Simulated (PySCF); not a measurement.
Gas-phase reaction: H2SiO + 2 SiF3OH + 3 H2O = 3 SiF2(OH)2 + 4 H

Energies from PySCF, thermal terms from the rigid-rotor harmonic-oscillator model, ideal gas at 1 bar. † marks an energy on the PBE0/def2-TZVP geometry and frequencies; other levels use their own. CCSD(T) freezes the core. 6-31G* has spherical d functions here. Open shells (unrestricted): H (multiplicity 2); the rest are closed-shell singlets. B3LYP is the form with VWN-RPA correlation. H2SiO, SiF3OH, SiF2(OH)2: computed as isolated molecules; such fragments, hydroxides, amides, oligomers or adducts are transient or little studied in the gas. CCSD(T) isn't extrapolated to the basis-set limit. Warning, large T1 diagnostic: H2SiO (CCSD(T)/def2-TZVPP†).

| level | ΔH°(298 K), kJ |
|---|---|
| B3LYP/6-31G* | (withheld) |
| B3LYP/def2-TZVP† | 363 |
| CCSD(T)/def2-TZVPP† | 342 |
| HF/6-31G* | 82 |
| M06-2X/def2-TZVP† | 277 |
| PBE/def2-SVP | 312 |
| PBE/def2-TZVP† | 337 |
| PBE0/def2-QZVP† | 320 |
| PBE0/def2-TZVP | (withheld) |
| LDA/def2-TZVP† | (withheld) |
| ωB97X-V/def2-TZVP† | (withheld) |

Task: What belongs in the gaps?

Result: 
- B3LYP/6-31G*, ΔH°(298 K), kJ: 334
- PBE0/def2-TZVP, ΔH°(298 K), kJ: 303
- LDA/def2-TZVP†, ΔH°(298 K), kJ: 343
- ωB97X-V/def2-TZVP†, ΔH°(298 K), kJ: 310
